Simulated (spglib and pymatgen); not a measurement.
The cell below is in an arbitrary setting: basis, origin, orientation and order of atoms are not standard.

```yaml
crystal:
  lattice:
    - [-5.91460, -2.21584, 7.41439]
    - [2.38547, -4.43167, -7.41439]
    - [3.52913, -2.21584, 0.00000]
  atoms:
    - { symbol: C, position: [0.25083, 0.83826, 0.05986] }
    - { symbol: C, position: [0.75083, 0.33826, 0.55986] }
    - { symbol: C, position: [0.14777, 0.23520, 0.95680] }
    - { symbol: C, position: [0.61549, 0.31814, 0.32320] }
    - { symbol: C, position: [0.21855, 0.42120, 0.92626] }
    - { symbol: C, position: [0.11549, 0.81814, 0.82320] }
    - { symbol: C, position: [0.64777, 0.73520, 0.45680] }
    - { symbol: C, position: [0.71855, 0.92120, 0.42626] }
    - { symbol: Sr, position: [0.89758, 0.79261, 0.15594] }
    - { symbol: Sr, position: [0.39758, 0.29261, 0.65594] }
    - { symbol: Sr, position: [0.96875, 0.36378, 0.22711] }
    - { symbol: Sr, position: [0.46875, 0.86378, 0.72711] }
```

**Question.** Determine the space group and list the independent atoms.

**Answer.** Monoclinic, point group 2/m, Pearson symbol mS12; the primitive cell holds 6 atoms. Sites, in one of the equivalent choices of origin:

Space group C2/c (No. 15); a = 7.058 Å, b = 4.432 Å, c = 7.789 Å, α = 90.00°, β = 107.83°, γ = 90.00°

| atom | site | symmetry | x | y | z |
|---|---|---|---|---|---|
| Sr | 4e | 2 | 0.0000 | 0.1788 | 0.2500 |
| C | 8f | 1 | 0.2753 | 0.1469 | 0.0576 |

Structure: Materials Project mp-10497, relaxed with DFT. By spglib and pymatgen, symprec 0.01 Å.
